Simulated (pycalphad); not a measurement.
An equivalent pycalphad script:

```python
from pycalphad import Database, equilibrium, calculate, variables as v
import numpy as np
db = Database('COST507.tdb')
comps = ['AL', 'W', 'VA']
phases = ['AL12W', 'AL2W', 'AL4W', 'AL5W', 'AL77W23', 'AL7W3', 'BCC_A2', 'FCC_A1', 'LIQUID']
eq = equilibrium(db, comps, phases, {v.X('W'): 0.0833, v.T: np.arange(1850, 499, -25), v.P: 101325, v.N: 1}, output=['HM', 'SM'])
```

All values are pycalphad results on the COST 507 light-alloy database (1999) (1 atm), not direct measurements. The data set is of 1999 and partly superseded. Amounts are mole fractions of atoms. Diffusion is slow at the low end, where real alloys seldom reach equilibrium.

Results at three of the temperatures:

```
T = 1500.00 K, P = 101325 Pa, N = 1 mol of atoms
G = -84401 J/mol, H = 40166 J/mol, S = 83.04 J/(mol K)  (SER reference)
chemical potentials (J/mol): Al -83356, W -95895
phase             fraction      x(Al)       x(W)
LIQUID              0.7300     0.9599     0.0401
AL4W                0.2700     0.8000     0.2000
```

```
T = 675.00 K, P = 101325 Pa, N = 1 mol of atoms
G = -28466 J/mol, H = 4893 J/mol, S = 49.42 J/(mol K)  (SER reference)
chemical potentials (J/mol): Al -24070, W -76845
phase             fraction      x(Al)       x(W)
AL12W               0.9289     0.9231     0.0769
AL5W                0.0711     0.8333     0.1667
```

```
T = 500.00 K, P = 101325 Pa, N = 1 mol of atoms
G = -20518 J/mol, H = 29 J/mol, S = 41.09 J/(mol K)  (SER reference)
chemical potentials (J/mol): Al -16066, W -69516
phase             fraction      x(Al)       x(W)
AL12W               0.9289     0.9231     0.0769
AL5W                0.0711     0.8333     0.1667
```

Changes of the phase set, refined by bisection:

```
T (K)      phases above   phases below
--------  -------------  -------------
1574.1           LIQUID  AL4W + LIQUID
1150 ± 1  AL4W + LIQUID  AL5W + LIQUID
969.5     AL5W + LIQUID   AL12W + AL5W
```

Database names, with the compositions (at.%) that they take in these runs: AL4W: Al 80 W 20; AL5W: Al 83 W 17; AL12W: Al 92 W 8.
